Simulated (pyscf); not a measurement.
Single points on ωB97X-D3(BJ)/def2-SVP structures (PySCF, gas phase).

Task: Estimate by transition-state theory the rate constant of `[SiH][SiH3]` [singlet] + `[GeH3][GeH3]` -> `[SiH2]=[SiH2]` + `[GeH3][GeH3]` (singlet surface; H–Si, Ge–H broken, H–Si, Ge–H formed) at 900 K, with ωB97M-D3(BJ)/def2-TZVP energies (ideal gas, 1 atm, RRHO with modes under 100 cm⁻¹ raised to 100, one conformer, R ln 2 for rigid chiral ones; no tunnelling).

Result: The electronic barrier is 17.5 kcal/mol and the thermal terms add +38.6, so ΔG‡ = 56.2 kcal/mol. With k_BT/h = 1.88e+13 s⁻¹ and RT = 1.788 kcal/mol, and a volume of 1.23e-19 cm³ per molecule at 1 atm, k = 5.3e-20 cm³ molecule⁻¹ s⁻¹. Wigner's tunnelling factor for 563i cm⁻¹ would be 1.03. A shift of 1 kcal/mol in the barrier changes k by a factor 1.7. On the reactant side the descent ends in an adduct with a H–Si, Ge–Si contact (not fully relaxed), 19.9 kcal/mol under the separated species and 33.2 kcal/mol under the saddle at ωB97X-D3(BJ)/def2-TZVP. What is counted as formed (H–Si) is already present as a longer contact in the reactant adduct; forming that adduct is a step of its own. At ωB97X-D3(BJ) the barrier from the zero used here is 13.3 kcal/mol. One saddle was located; it need not be the lowest between these sides. Elements up to Kr have no core potential and no relativistic terms here.
